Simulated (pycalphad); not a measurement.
Source of the numbers: pycalphad with the COST 507 light-alloy database (1999); pressure 1 atm. The data set is of 1999 and partly superseded. Kinetics are ignored, which matters at the lower temperatures.

### Question
How does the equilibrium phase assembly of Cr-58Al (at.%) change on cooling from 2350 K to 510 K?

### Answer
```
T (K)     phases above      phases below
------  --------------  ----------------
1663.8          liquid      bcc + liquid
1597.1    bcc + liquid    AL8CR5_H + bcc
1398.0  AL8CR5_H + bcc    AL8CR5_L + bcc
1139.3  AL8CR5_L + bcc  AL8CR5_L + ALCR2
```
Changes were sought between steps of 40 K, so a narrower field can be missed.

Database names, with the compositions (at.%) that they take in these runs: AL8CR5_H: Al 62 Cr 38; AL8CR5_L: Al 62 Cr 38; ALCR2: Cr 67 Al 33.
